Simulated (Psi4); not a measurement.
C₄H₈NO, charge -1, singlet, geometry from GFN2-xTB (a state made from the parent by changing its charge) (a gas-phase anion, which may not be bound at this level), atoms displaced at random by about 0.03 Å a coordinate; Psi4 with R2SCAN/6-31G, gradient.

The Psi4 input:
```
memory 2 GB

molecule {
-1 1
C     1.21425256    0.56671526    0.38219880
C     0.84155277   -0.98734801    0.32103357
O    -0.14183505   -1.21571349   -0.56667497
C    -1.25774509   -0.49644957   -0.27827671
C    -0.94925642    1.00209415    0.15208456
N     0.33676031    1.39523883   -0.24260335
H     1.44117804    0.71649914    1.53199012
H     2.28452710    0.68598939   -0.09402233
H     1.78073068   -1.57386304    0.02516253
H     0.55965916   -1.28144723    1.36516837
H    -1.82170388   -0.47553488   -1.25155615
H    -1.92790051   -1.02108619    0.41510858
H    -1.72491587    1.70066187   -0.29452253
H    -1.17238897    1.00342702    1.28272593
symmetry c1
no_reorient
no_com
}

set {
  basis 6-31g
}

gradient('r2scan')
print_variables()
```

The log (banner, timings and long lists left out):

```
gradient() will perform analytic gradient computation.

   => Loading Basis Set <=

    Name: 6-31G
    Role: ORBITAL
    Keyword: BASIS

         ---------------------------------------------------------
                                   SCF
               by Justin Turney, Rob Parrish, Andy Simmonett
                          and Daniel G. A. Smith
                              RKS Reference
         ---------------------------------------------------------

  ==> Geometry <==

    Molecular point group: c1
    Full point group: C1

    Geometry (in Angstrom), charge = -1, multiplicity = 1:

       Center              X                  Y                   Z               Mass
    ------------   -----------------  -----------------  -----------------  -----------------
         C            1.214252560000     0.566715260000     0.382198800000    12.000000000000
         C            0.841552770000    -0.987348010000     0.321033570000    12.000000000000
         O           -0.141835050000    -1.215713490000    -0.566674970000    15.994914619570
         C           -1.257745090000    -0.496449570000    -0.278276710000    12.000000000000
         C           -0.949256420000     1.002094150000     0.152084560000    12.000000000000
         N            0.336760310000     1.395238830000    -0.242603350000    14.003074004430
         H            1.441178040000     0.716499140000     1.531990120000     1.007825032230
         H            2.284527100000     0.685989390000    -0.094022330000     1.007825032230
         H            1.780730680000    -1.573863040000     0.025162530000     1.007825032230
         H            0.559659160000    -1.281447230000     1.365168370000     1.007825032230
         H           -1.821703880000    -0.475534880000    -1.251556150000     1.007825032230
         H           -1.927900510000    -1.021086190000     0.415108580000     1.007825032230
         H           -1.724915870000     1.700661870000    -0.294522530000     1.007825032230
         H           -1.172388970000     1.003427020000     1.282725930000     1.007825032230

  Running in c1 symmetry.

  Rotational constants: A =      0.17528  B =      0.15680  C =      0.09566 [cm^-1]
  Rotational constants: A =   5254.61660  B =   4700.73879  C =   2867.85069 [MHz]
  Nuclear repulsion =  254.555865222590910

  Charge       = -1
  Multiplicity = 1
  Electrons    = 48
  Nalpha       = 24
  Nbeta        = 24

  ==> Algorithm <==

  SCF Algorithm Type is DF.
[...]
  @DF-RKS Final Energy:  -286.84379315828249
    Total Energy =                       -286.8437931582824945
[...]
    J. W. Furness, A. D. Kaplan, J. Ning, J. P. Perdew, J. Sun  J. Phys. Chem. Lett.  11, 8208–8215, 2020

    Deriv               =              1
    GGA                 =           TRUE
    Meta                =           TRUE

    Exchange Hybrid     =          FALSE
    MP2 Hybrid          =          FALSE

   => Exchange Functionals <=

    1.0000   XC_MGGA_X_R2SCAN

   => Correlation Functionals <=

    1.0000   XC_MGGA_C_R2SCAN

   => LibXC Density Thresholds  <==

    XC_MGGA_C_R2SCAN:  1.00E-15
    XC_MGGA_X_R2SCAN:  1.00E-11

   => Molecular Quadrature <=

    Radial Scheme          =       TREUTLER
    Pruning Scheme         =           NONE
    Nuclear Scheme         =       TREUTLER

    Blocking Scheme        =         OCTREE
    BS radius alpha        =              1
    Pruning alpha          =              1
    Radial Points          =             75
    Spherical Points       =            302
    Total Points           =         294374
    Total Blocks           =           2232
    Max Points             =            256
    Max Functions          =             70
    Weights Tolerance      =       1.00E-15

  -Total Gradient:
     Atom            X                  Y                   Z
    ------   -----------------  -----------------  -----------------
       1       -0.078510375518     0.026239902570    -0.011485928157
       2       -0.082999519219    -0.008102341222    -0.049886438413
       3       -0.005575449265     0.047893117791     0.052687255513
       4        0.071682419308    -0.045099206007     0.031097196770
       5        0.035814912709    -0.000642062965    -0.005610085323
       6        0.014932668244    -0.032141954641     0.021585740927
       7        0.006210746750    -0.002903547294     0.005978692338
       8        0.025121715957     0.002866415268    -0.012027331381
       9        0.023763517354    -0.007467691207    -0.005907516519
      10        0.001227214643     0.005916653525     0.003554336494
      11       -0.003255759923    -0.001637907723    -0.010229293901
      12        0.002579210448     0.004852236465    -0.014994648672
      13       -0.007008733862     0.013795243780    -0.005305456709
      14       -0.003815480699    -0.003982781293    -0.000683602146

  Variable Map:
  ----------------------------------------------------------------------------
[...]
  Array Variable Map:
  ----------------------------------------------------------------------------
[...]
[...]
```
